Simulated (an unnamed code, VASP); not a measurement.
# SiC (Moissanite 3C) in two plane-wave programs, part 2 of 2

One calculation is typed for both programs; each brings its own data sets and cutoff. How far apart do they land?

VASP 6.6.1 and the unnamed code.

So far: The starting structure; VASP: zone-centre phonons, PBEsol.

### Step 3. The unnamed code: zone-centre phonons, PBEsol

Level of this step: the unnamed code beside VASP: Kohn-Sham DFT, plane waves, PBEsol (unnamed code).

The unnamed code runs on its default PAW (the set named soft_2) files.

The same cell, functional and mesh now go to the unnamed code, which takes its cutoff from its data sets.

File input.yaml:

```yaml
crystal:
  lattice:
    - [0.0, 2.1795354602, 2.1795354602]
    - [2.1795354602, 0.0, 2.1795354602]
    - [2.1795354602, 2.1795354602, 0.0]
  atoms:
    - { symbol: Si, position: [0.0, 0.0, 0.0] }
    - { symbol: C, position: [0.75, 0.75, 0.75] }
hamiltonian:
  xc: pbesol
  pseudopotentials: { kind: paw }
kpoints:
  mp_grid: { grid: [12, 12, 12] }
scf:
  occupations: { method: fixed }
phonons:
  method: dfpt
  qpoints: [[0, 0, 0]]
  dielectric: true
  rigid_motions: translations
```

Started as:

```console
> dft run input.yaml --threads 4 --pin off --max-ram 9216MiB --backend cpu --events-out ev --progress --plain --runs-dir out
```

Numbers of over 12 decimals in the logs are rounded to 6 here.

The log of the run:

```text
Engine: dft, aarch64-unknown-linux-gnu
Pseudopotentials: kind: paw
Pseudopotential: Si, paw, valence charge 4, recommended cutoff 420 eV (normal), Si.paw
Pseudopotential: C, paw, valence charge 4, recommended cutoff 420 eV (normal), C.paw
Functional definition: PBEsol
  exchange = pbesol_x
  correlation = pbesol_c
Crystal: 2 atoms, lattice volume = 20.707 Å³
Basis set: ecut = 420 eV, 411 PW (Γ), exchange–correlation on 48×48×48 points (8 copies of the dense FFT grid, shifted against one another)
Bands: 8, of which v1, the nominal top of the filled ones, is band 4 counted from 1 (3 counted from 0)
Symmetry: 24 space group operations
k-points: 280 of 1728 (irreducible under 4 space group operations, time reversal used)
Non-local potential: Si, projectors of the file, l = 0: 2, l = 1: 2, l = 2: 2
Non-local potential: C, projectors of the file, l = 0: 2, l = 1: 2, l = 2: 1
PAW form: soft (Blöchl's): semilocal exchange-correlation on the pseudo side does not see the compensation charge
PAW frozen core: Si, regenerated for the run's functional, and the local potential with it (the file was generated under x = pbe(κ = 0.804, μ = 0.219515), c = pbe(β = 0.066725))
PAW frozen core: C, regenerated for the run's functional, and the local potential with it (the file was generated under x = pbe(κ = 0.804, μ = 0.219515), c = pbe(β = 0.066725))
PAW one-centre angular grid: Si, 110 points (default); XC on 64 Gauss nodes
PAW one-centre angular grid: C, 110 points (default); XC on 64 Gauss nodes
Initial density: superposition of atomic densities (neutral atoms: chi_scale 0, normalization atom), corrected by the library's trained network
Initial wavefunctions: pseudopotential atomic-orbital guess
Functional: x = pbesol(κ = 0.804, μ = 0.123457), c = pbesol(β = 0.046)
SCF iter   1: F=—  HF=-868.711097 eV  |F-HF|=—  |Δ(HF+E_count)|=         —  Δρ=8.25e-3  dr2=1.70e-2  ethr=1.77e-3  ⟨swp⟩=4.8  Hψ=15792  notcnv=0  defer=479
preconditioner: auto → none  [insulator: Δε(μ)=1.139 eV  Ē_g=13.940 eV  n_scr=0 (ndim 8)  ℏωp=23.1 eV  f_vac=0.000  ε∞_Penn≈3.7]
SCF iter   2: F=—  HF=-868.706434 eV  |F-HF|=—  |Δ(HF+E_count)|=   4.66e-3  Δρ=2.42e-3  dr2=1.01e-3  ethr=2.13e-4  ⟨swp⟩=2.5  Hψ=5458  notcnv=0  defer=548
SCF iter   3: F=—  HF=-868.706153 eV  |F-HF|=—  |Δ(HF+E_count)|=   2.81e-4  Δρ=7.40e-4  dr2=7.23e-5  ethr=1.26e-5  ⟨swp⟩=2.5  Hψ=3760  notcnv=0  defer=548
SCF iter   4: F=—  HF=-868.706156 eV  |F-HF|=—  |Δ(HF+E_count)|=   2.57e-6  Δρ=1.02e-4  dr2=9.51e-7  ethr=9.04e-7  ⟨swp⟩=2.0  Hψ=3360  notcnv=0
SCF iter   5: F=—  HF=-868.706156 eV  |F-HF|=—  |Δ(HF+E_count)|=   7.80e-7  Δρ=8.40e-6  dr2=1.35e-8  ethr=1.19e-8  ⟨swp⟩=2.2  Hψ=3358  notcnv=0
SCF iter   6: F=—  HF=-868.706156 eV  |F-HF|=—  |Δ(HF+E_count)|=   3.60e-9  Δρ=1.98e-6  dr2=5.49e-10  ethr=1.69e-10  ⟨swp⟩=2.0  Hψ=2959  notcnv=0
SCF iter   7: F=-868.706156 eV  HF=-868.706156 eV  |F-HF|=0.00e0  |Δ(HF+E_count)|=  3.01e-11  Δρ=4.41e-8  dr2=2.12e-13  ethr=1.25e-12  ⟨swp⟩=7.0  Hψ=12555  notcnv=0
SCF 1 converged in 7 iterations: F = -868.706156 eV  dr2 = 2.12e-13
  greatest PAW one-centre occupation: 0.643 electrons in one spin orbital (limit 2), on the C atom at site 1 (counted from 0), in its partial waves of l = 0
NSCF: frozen V_eff on 1 k-points
DFPT response loops at Γ: preconditioner auto → none (the input reference at scf.mixing.eps_inf says where Resta's filter doesn't serve); β = 0.50; Broyden in place of MSR1
── the response to a field inside a basis, on 12×12×12 k-points: an SCF that follows is theirs, and a resumed run solves both again ──
Bands: 5, of which v1, the nominal top of the filled ones, is band 4 counted from 1 (3 counted from 0)
k-points: 182 of 1728 (irreducible under 6 space group operations, time reversal used)
Initial density: handed on by an earlier stage of this run
Initial wavefunctions: pseudopotential atomic-orbital guess (no wavefunctions were taken with the density)
Eigensolver: Dense (182 Hₖ)
SCF iter   1: F=—  HF=-868.707401 eV  |F-HF|=—  |Δ(HF+E_count)|=         —  Δρ=3.70e-4  dr2=4.30e-6  ethr=1.00e-1
preconditioner: auto → none  [insulator: Δε(μ)=1.407 eV  Ē_g=10.613 eV  n_scr=0 (ndim 8)  ℏωp=23.1 eV  f_vac=0.000  ε∞_Penn≈5.7]
SCF iter   2: F=—  HF=-868.707403 eV  |F-HF|=—  |Δ(HF+E_count)|=   2.69e-6  Δρ=1.82e-4  dr2=9.87e-7  ethr=5.37e-8
SCF iter   3: F=—  HF=-868.707404 eV  |F-HF|=—  |Δ(HF+E_count)|=   1.07e-6  Δρ=4.05e-5  dr2=2.03e-7  ethr=1.23e-8
SCF iter   4: F=-868.707404 eV  HF=-868.707404 eV  |F-HF|=1.18e-10  |Δ(HF+E_count)|=   3.13e-8  Δρ=2.92e-6  dr2=5.76e-10  ethr=2.54e-9
SCF 1 converged in 4 iterations: F = -868.707404 eV  dr2 = 5.76e-10
DFPT response loops at Γ: mixed as the last ones told, above
SCF converged after 7 iterations
Free energy (F): -868.706156 eV
Harris-Foulkes:  -868.706156 eV  (|F-HF|=0.00e0)
Internal energy: -868.706156 eV  (E = F + TS)
E sigma→0 (E₀):  -868.706156 eV
Fermi energy:    9.408861 eV
--- Per-component energies (eV) ---
  E_band       = 28.011982
  E_kinetic    = 135.208869
  E_local      = -103.833756  (includes V_loc(G=0)·N_el)
  E_nonlocal   = 51.970668
  E_hartree    = 31.541402
  E_xc         = -104.594997
  E_vxc        = -109.116071  (∫ρ·V_xc dr)
  E_paw        = -594.337199  (= ΣΔE_a)
  E_vpaw       = -9.300545  (= ΣTr[D̂ρ^β])
  E_aug_tail   = 0.000011  (compensation charges beyond the density's cutoff)
  E_ewald      = -284.713815
  E_core_change = 0.052661  (= ΣΔE_core)
  E_smearing   = -0.000000  (= −TS)
  E_closure    = 0.000000  (closes the sum)
  Σ components = -868.706156   (vs F -868.706156, Δ=0.00e0)
--- Band table (eV; the first three rows and the last of 280) ---
  k-point 0: bands = ["-6.0064", "9.4089", "9.4089", "9.4089", "15.5677", "16.6467", "16.6467", "16.6467"]
  k-point 1: bands = ["-5.8701", "8.6775", "9.3132", "9.3132", "15.8055", "16.7996", "16.8230", "16.8230"]
  k-point 2: bands = ["-5.4652", "7.0258", "9.0769", "9.0769", "15.6731", "17.1648", "17.1648", "17.6853"]
  k-point 279: bands = ["-0.7038", "2.3686", "4.3640", "4.6686", "14.5279", "18.7666", "18.8130", "19.0330"]
--- Phonons (Γ-DFPT): 2 representative perturbations + reference, on 280 of 1728 k-points (Σ response iterations 6) ---
  k mesh reduced under 4 symmetry operations, with k and −k counted as one. Each operation leaves every solved perturbation unchanged. A smaller set is not considered because the run solves the response to a homogeneous field
  ASR residual: 2.467e-5 → 0.000e0 eV/Å²; symmetrization residual: 2.906e-7 eV/Å²
  ASR residual per site (eV/Å²): 4.11e-6 2.47e-5
  Γ frequencies (cm⁻¹): 0.00 0.00 0.00 785.16 785.16 785.16
  ε∞ (high-frequency dielectric tensor):
        7.060957     0.000000    -0.000000
        0.000000     7.060957     0.000000
       -0.000000     0.000000     7.060957
  ε⁰ (static dielectric tensor: ions relaxed, cell fixed):
       10.444588    -0.000000    -0.000000
       -0.000000    10.444588    -0.000000
       -0.000000    -0.000000    10.444588
  ε⁰ − ε∞ (ionic part):
        3.383630    -0.000000    -0.000000
       -0.000000     3.383630    -0.000000
       -0.000000    -0.000000     3.383630
  softest optical mode at Γ: 785.16 cm⁻¹; the repairs (sum rule, projections) moved no ω² at Γ by more than (0.77 cm⁻¹)²
  Born effective charges Z* (e; rows j = field, columns β = displacement):
    site 0:
         2.71754   -0.00000   -0.00000
        -0.00000    2.71754    0.00000
         0.00000    0.00000    2.71754
    site 1:
        -2.71754    0.00000    0.00000
         0.00000   -2.71754   -0.00000
        -0.00000   -0.00000   -2.71754
  Z* charge neutrality: 1.091e-3 e pre-enforcement
  solved inside a basis spanned on kpoints, on 12×12×12 k-points, its susceptibility summed on 16×16×16: ε∞ is read to err by 2.0e-2, Z* by 9.6e-3 e (field_mesh: kpoints solves on kpoints); Z* is corrected for what the basis lacks
  optical modes at Γ without the LO–TO term, one row a degenerate level:
      ω (cm⁻¹)  modes    IR ((D/Å)²/amu)
        785.16      3            60.7552
  optical modes at Γ + LO–TO along q̂ = [1.0000, 0.0000, 0.0000]:
      ω (cm⁻¹)  modes    IR ((D/Å)²/amu)
        785.16      2            40.5034
        954.93      1            20.2517
  optical modes at Γ + LO–TO along q̂ = [0.0000, 1.0000, 0.0000]:
      ω (cm⁻¹)  modes    IR ((D/Å)²/amu)
        785.16      2            40.5034
        954.93      1            20.2517
  optical modes at Γ + LO–TO along q̂ = [0.0000, 0.0000, 1.0000]:
      ω (cm⁻¹)  modes    IR ((D/Å)²/amu)
        785.16      2            40.5034
        954.93      1            20.2517
--- Phonons (arbitrary-q DFPT): 1 explicit q-point ---
  q = [0, 0, 0] (of the zone-centre solve; hermiticity 3.05e-8, symmetrization 2.39e-15): -0.00 0.00 0.00 785.16 785.16 785.16
  sum rule: each row above includes the acoustic sum rule's correction from the zone centre's row sums; it moved no ω² by more than (0.75 cm⁻¹)²
```

It took 12 s on 4 threads of Arm Neoverse V2, shared host; peak memory 0.5 GiB.

The column dr2 measures how far the density is from self-consistency, as an energy; F and HF (Harris–Foulkes) agree once it is small.

### Step 4. Comparison

Known differences besides the PAW data sets themselves: the cutoff is 420 eV in the unnamed code and 520 eV in VASP; the unnamed code makes its cores anew for this functional, VASP keeps those of its PBE data sets; VASP leaves aspherical gradient terms in its spheres out (LASPH is not set), the unnamed code keeps them. Total energies have different zeros and are not compared.

Compared:

| quantity | unnamed code | VASP | difference |
| --- | --- | --- | --- |
| ε∞ xx | 7.06 | 7.07 | -0.09 % |
| ε∞ yy | 7.06 | 7.07 | -0.09 % |
| ε∞ zz | 7.06 | 7.07 | -0.09 % |
| Born charge of Si1 (mean of the diagonal) (e) | 2.72 | 2.70 | +0.01 |
| Born charge of C2 (mean of the diagonal) (e) | -2.72 | -2.70 | -0.01 |
| mode 4 to 6 (cm⁻¹) | 785.2 | 787.0 | -0.23 % |

### Step 5. Results

```
difference in mode 4 to 6 (zone-centre phonons, PBEsol) : -0.23 %
```

**Reading.** The difference in mode 4 to 6 is -0.23 % (zone-centre phonons, PBEsol), within the 3 % picked in this series as the mark of a large difference. How closely two codes agree says nothing of how well the functional describes the real material.

[Lines on the potential files, build, host, timing and source positions are cut from VASP's logs without a mark.]

[Logs are printed without paths, hosts, clocks, repeated set-up lines and the standing remarks that a program may print on its own settings, such as how far it seeks lower states.]

[Hosts, paths, dates, database ids (printed as entryN), source tags and the programs' standing remarks are cut or masked in the printed files.]
